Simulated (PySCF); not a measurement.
Gas-phase reaction: 6 CH3SiH2 + 2 C3H4 (allene) → 5 (CH3)2Si + ethylsilane

Energies from PySCF, thermal terms from the rigid-rotor harmonic-oscillator model, ideal gas at 1 bar. † marks an energy on the PBE0/def2-TZVP geometry and frequencies; other levels use their own. MP2 and CCSD(T) freeze the core. 6-31G* has spherical d functions here. Open shells (unrestricted): CH3SiH2 (multiplicity 2); the rest are closed-shell singlets. B3LYP is the form with VWN-RPA correlation. No R ln 2 is added for the mirror-image form of (CH3)2Si. CH3SiH2, (CH3)2Si: computed as isolated molecules; such fragments, hydroxides, amides, oligomers or adducts are transient or little studied in the gas. MP2 isn't extrapolated to the basis-set limit; its ΔH°(298 K) is -459.3 kJ in def2-SVP and -510.0 kJ in def2-TZVPP. CCSD(T) isn't extrapolated to the basis-set limit; its ΔH°(298 K) is -480.7 kJ in def2-SVP and -526.9 kJ in def2-TZVPP. The harmonic model lacks anharmonicity and excited electronic states, which grow with temperature; levels with a mode under 35 cm⁻¹ are left out. Internal rotation in CH3SiH2, (CH3)2Si, ethylsilane is treated as a harmonic vibration of one conformer, which makes the entropy rough.

```
level              ΔE electronic, kJ  ΔH°(298 K), kJ  ΔS°(298 K), J/K  ΔG°(1000 K), kJ
-----------------  -----------------  --------------  ---------------  ---------------
B3LYP/6-31G*                    -538            -467             -296             -174
B3LYP/def2-TZVP†                -505            -438             -309             -133
BLYP/def2-TZVP†                 -479            -412             -309             -107
CCSD(T)/def2-SVP†               -548            -481             -309             -176
HF/6-31G*                       -361            -289             -276              -17
MP2/def2-SVP†                   -527            -459             -309             -155
PBE/def2-SVP                    -518            -452             -310             -146
PBE0/def2-QZVP†                 -533            -466             -309             -161
r2SCAN/def2-TZVP†               -452            -384             -309              -80
```
ΔH° is lowest at CCSD(T)/def2-SVP† and highest at HF/6-31G*. No reference value is set beside these.
